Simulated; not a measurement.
BN (monolayer of hexagonal BN), cut as armchair ribbon, 1.26 nm wide, H-ended edges; geometry relaxed with PBE. The relaxation kept the symmetry of its start, so a lower minimum of less symmetry isn't excluded. With PBE the gap on the k-mesh of the run is 4.49 eV. k-points: Γ-centred 1×1×6 mesh; occupations: Fermi-Dirac, 0.020 eV; spin polarisation not allowed. Spin-orbit coupling is left out.

Question: What gap does HSE06 give on the same geometry and mesh?

Answer: 5.82 eV, wider by 1.33 eV.
